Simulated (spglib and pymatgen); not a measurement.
Space group Pbam (No. 55); a = 9.1160 Å, b = 11.4813 Å, c = 3.6408 Å, α = β = γ = 90.00°

```csv
atom,site,symmetry,x,y,z
Ho,4g,..m,0.3217,0.4141,0.0000
Ho,4g,..m,0.4442,0.1266,0.0000
B,4h,..m,0.0537,0.0670,0.5000
B,4h,..m,0.2477,0.0798,0.5000
B,4h,..m,0.2909,0.2332,0.5000
B,4h,..m,0.1319,0.3145,0.5000
B,4h,..m,0.4832,0.2869,0.5000
B,4h,..m,0.1102,0.4694,0.5000
Os,4g,..m,0.1373,0.1784,0.0000
```

Task: Expand the sites to the full conventional cell.

Result: 36 atoms, in fractional coordinates:

```tsv
atom	x	y	z
Ho	0.1783	0.9141	0.0000
Ho	0.3217	0.4141	0.0000
Ho	0.6783	0.5859	0.0000
Ho	0.8217	0.0859	0.0000
Ho	0.0558	0.6266	0.0000
Ho	0.4442	0.1266	0.0000
Ho	0.5558	0.8734	0.0000
Ho	0.9442	0.3734	0.0000
B	0.0537	0.0670	0.5000
B	0.4463	0.5670	0.5000
B	0.5537	0.4330	0.5000
B	0.9463	0.9330	0.5000
B	0.2477	0.0798	0.5000
B	0.2523	0.5798	0.5000
B	0.7477	0.4202	0.5000
B	0.7523	0.9202	0.5000
B	0.2091	0.7332	0.5000
B	0.2909	0.2332	0.5000
B	0.7091	0.7668	0.5000
B	0.7909	0.2668	0.5000
B	0.1319	0.3145	0.5000
B	0.3681	0.8145	0.5000
B	0.6319	0.1855	0.5000
B	0.8681	0.6855	0.5000
B	0.0168	0.7869	0.5000
B	0.4832	0.2869	0.5000
B	0.5168	0.7131	0.5000
B	0.9832	0.2131	0.5000
B	0.1102	0.4694	0.5000
B	0.3898	0.9694	0.5000
B	0.6102	0.0306	0.5000
B	0.8898	0.5306	0.5000
Os	0.1373	0.1784	0.0000
Os	0.3627	0.6784	0.0000
Os	0.6373	0.3216	0.0000
Os	0.8627	0.8216	0.0000
```

Structure: Materials Project mp-1200778, relaxed with DFT. Analysis: spglib and pymatgen, 0.01 Å.
